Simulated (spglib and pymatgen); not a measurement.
# TmAlGe: one structure

```cif
data_Al4Ge4Tm4
_chemical_formula_sum 'Tm4 Al4 Ge4'
_space_group_name_H-M_alt 'Cmcm'
_space_group_IT_number 63
_space_group_name_Hall '-C 2c 2'
_cell_length_a 3.99626
_cell_length_b 10.27971
_cell_length_c 5.68017
_cell_angle_alpha 90.000
_cell_angle_beta 90.000
_cell_angle_gamma 90.000
loop_
_space_group_symop_operation_xyz
  'x, y, z'
  '-x, -y, -z'
  '-x, -y, z+1/2'
  'x, y, -z+1/2'
  'x, -y, -z'
  '-x, y, z'
  '-x, y, -z+1/2'
  'x, -y, z+1/2'
  'x+1/2, y+1/2, z'
  '-x+1/2, -y+1/2, -z'
  '-x+1/2, -y+1/2, z+1/2'
  'x+1/2, y+1/2, -z+1/2'
  'x+1/2, -y+1/2, -z'
  '-x+1/2, y+1/2, z'
  '-x+1/2, y+1/2, -z+1/2'
  'x+1/2, -y+1/2, z+1/2'
loop_
_atom_site_label
_atom_site_type_symbol
_atom_site_symmetry_multiplicity
_atom_site_Wyckoff_symbol
_atom_site_fract_x
_atom_site_fract_y
_atom_site_fract_z
_atom_site_occupancy
Tm1 Tm 4 c 0.00000 0.69013 0.25000 1
Al1 Al 4 a 0.00000 0.00000 0.00000 1
Ge1 Ge 4 c 0.00000 0.39309 0.25000 1
```

### Question
List the strongest reflections for Cu Kα radiation (λ = 1.54184 Å).

### Answer
Simulated powder pattern, Cu Kα, λ = 1.54184 Å (kinematic, ideal powder, no thermal factors, no anomalous dispersion; the 30 strongest lines at most, above 1 %, up to 2θ = 90°):

```tsv
2θ (°)	d (Å)	I/Imax (%)	hkl
17.25	5.140	35	(020)
23.34	3.811	10	(021)
23.89	3.725	49	(110)
28.66	3.115	87	(111)
31.50	2.840	66	(002)
34.48	2.601	100	(130)
36.13	2.486	35	(022)
38.05	2.365	67	(131)
38.45	2.341	68	(041)
39.92	2.258	65	(112)
45.39	1.998	38	(200)
47.39	1.918	47	(132)
54.36	1.688	16	(113)
56.07	1.640	20	(061)
56.29	1.634	26	(202)
59.34	1.557	17	(222)
60.20	1.537	12	(152)
60.48	1.531	17	(133)
60.76	1.524	18	(043)
60.96	1.520	35	(241)
65.76	1.420	13	(004)
70.27	1.340	28	(171)
74.72	1.270	8.5	(063)
74.90	1.268	17	(261)
76.41	1.246	20	(134)
76.77	1.242	9.9	(330)
79.00	1.212	17	(243)
83.52	1.158	13	(204)
85.32	1.138	8.8	(332)
87.54	1.114	16	(173)
```

The structure is the DFT-relaxed one (GGA, GGA+U or r2SCAN) of Materials Project entry mp-1072024. By spglib and pymatgen, symprec 0.01 Å.
